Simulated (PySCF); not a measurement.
Gas-phase reaction: 2 MoOF4 + 3 H2O2 = 2 MoO2(OH)2 + 2 HF + 3 F2

Energies from PySCF, thermal terms from the rigid-rotor harmonic-oscillator model, ideal gas at 1 bar. S°(298 K) at PBE0/def2-TZVP differs from the NASA 1993 table for H2O2 (-8 J/mol/K); whether the harmonic model or the table's entry is off was not settled. † marks an energy on the PBE0/def2-TZVP geometry and frequencies; other levels use their own. MP2 and CCSD(T) freeze the core. All species are closed-shell singlets. Mo: scalar-relativistic def2 core potential, no spin-orbit coupling. No R ln 2 is added for the mirror-image form of H2O2, MoO2(OH)2. MP2 isn't extrapolated to the basis-set limit; its ΔH°(298 K) is 716.9 kJ in def2-SVP and 693.0 kJ in def2-TZVPP. CCSD(T) isn't extrapolated to the basis-set limit; its ΔH°(298 K) is 736.6 kJ in def2-SVP and 729.8 kJ in def2-TZVPP. The harmonic model lacks anharmonicity and excited electronic states, which grow with temperature; levels with a mode under 35 cm⁻¹ are left out. Internal rotation in H2O2 is treated as a harmonic vibration of one conformer, which makes the entropy rough. Soft modes under 120 cm⁻¹ make the harmonic entropy rough for MoOF4. Warning, large T1 diagnostic: MoO2(OH)2, MoOF4 (CCSD(T)/def2-TZVPP†).

```csv
level,"ΔE electronic, kJ","ΔH°(298 K), kJ","ΔS°(298 K), J/K","ΔG°(600 K), kJ"
CCSD(T)/def2-TZVPP†,757,730,262,570
HF/def2-TZVP†,864,837,262,677
M06-2X/def2-TZVP†,805,778,262,618
MP2/def2-SVP†,744,717,262,557
MP2/def2-TZVPP†,720,693,262,533
PBE/def2-SVP,904,879,263,719
PBE/def2-TZVP†,810,783,262,623
PBE0/def2-TZVP,820,793,262,633
LDA/def2-TZVP†,905,878,262,718
ωB97M-V/def2-TZVP†,832,805,262,645
```
ΔH° is lowest at MP2/def2-TZVPP† and highest at PBE/def2-SVP. No reference value is set beside these.
